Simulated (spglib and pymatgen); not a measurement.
**Sr$_{2}$V$_{3}$BiO$_{11}$ structure problem**

An unreduced description of a crystal follows.

```yaml
crystal:
  lattice:
    - [5.50669, 0.73026, 4.41329]
    - [10.61715, -6.53309, -3.06582]
    - [5.63443, -0.26059, -8.71212]
  atoms:
    - { symbol: Bi, position: [0.62386, 0.51083, 0.98411] }
    - { symbol: Bi, position: [0.17966, 0.65363, 0.12211] }
    - { symbol: O, position: [0.96396, 0.32003, 0.58311] }
    - { symbol: O, position: [0.72916, 0.83553, 0.77411] }
    - { symbol: O, position: [0.48386, 0.32593, 0.44431] }
    - { symbol: O, position: [0.88466, 0.64183, 0.22841] }
    - { symbol: O, position: [0.49926, 0.18483, 0.04811] }
    - { symbol: O, position: [0.09006, 0.92243, 0.30861] }
    - { symbol: O, position: [0.83956, 0.84443, 0.52311] }
    - { symbol: O, position: [0.31966, 0.83853, 0.66191] }
    - { symbol: O, position: [0.26026, 0.55633, 0.97441] }
    - { symbol: O, position: [0.54326, 0.60813, 0.13181] }
    - { symbol: O, position: [0.25116, 0.70343, 0.28271] }
    - { symbol: O, position: [0.71346, 0.24203, 0.79761] }
    - { symbol: O, position: [0.16956, 0.49563, 0.62791] }
    - { symbol: O, position: [0.07436, 0.32893, 0.33211] }
    - { symbol: O, position: [0.80486, 0.18783, 0.29281] }
    - { symbol: O, position: [0.91886, 0.52263, 0.87781] }
    - { symbol: O, position: [0.99866, 0.97663, 0.81341] }
    - { symbol: O, position: [0.20116, 0.12143, 0.25241] }
    - { symbol: O, position: [0.55236, 0.46103, 0.82351] }
    - { symbol: O, position: [0.30426, 0.97963, 0.05811] }
    - { symbol: O, position: [0.60236, 0.04303, 0.85381] }
    - { symbol: O, position: [0.63396, 0.66883, 0.47831] }
    - { symbol: Sr, position: [0.80026, 0.83363, 0.28111] }
    - { symbol: Sr, position: [0.00326, 0.33083, 0.82511] }
    - { symbol: Sr, position: [0.44976, 0.19383, 0.30471] }
    - { symbol: Sr, position: [0.35376, 0.97063, 0.80151] }
    - { symbol: V, position: [0.87246, 0.47103, 0.32881] }
    - { symbol: V, position: [0.47796, 0.34653, 0.82691] }
    - { symbol: V, position: [0.69636, 0.15483, 0.71571] }
    - { symbol: V, position: [0.93106, 0.69343, 0.77741] }
    - { symbol: V, position: [0.10716, 0.00963, 0.39051] }
    - { symbol: V, position: [0.32556, 0.81793, 0.27931] }
```

**Question.** Determine the space group and list the independent atoms.

**Answer.** Triclinic, point group -1, Pearson symbol aP34; the primitive cell holds 34 atoms. Sites, in one of the equivalent choices of origin:

Space group P-1 (No. 2); a = 7.0946 Å, b = 7.1298 Å, c = 10.3786 Å, α = 99.23°, β = 95.93°, γ = 92.90°

```csv
atom,site,symmetry,x,y,z
Sr,2i,1,0.3501,0.7486,0.0206
Sr,2i,1,0.3404,0.3884,0.6368
V,2i,1,0.6405,0.1112,0.3355
V,2i,1,0.1595,0.2357,0.9619
V,2i,1,0.1328,0.4274,0.2648
Bi,2i,1,0.1507,0.9286,0.3596
O,2i,1,0.0087,0.6056,0.3453
O,2i,1,0.0285,0.3402,0.0957
O,2i,1,0.5807,0.2533,0.4743
O,2i,1,0.7000,0.2622,0.2322
O,2i,1,0.0294,0.8788,0.1492
O,2i,1,0.3188,0.0866,0.0118
O,2i,1,0.5425,0.0596,0.7349
O,2i,1,0.1674,0.0259,0.6046
O,2i,1,0.7001,0.6026,0.0976
O,2i,1,0.3386,0.5392,0.2385
O,2i,1,0.1742,0.2563,0.3651
```

The structure is the DFT-relaxed one (GGA, GGA+U or r2SCAN) of Materials Project entry mp-556533. Analysis: spglib and pymatgen, 0.01 Å.
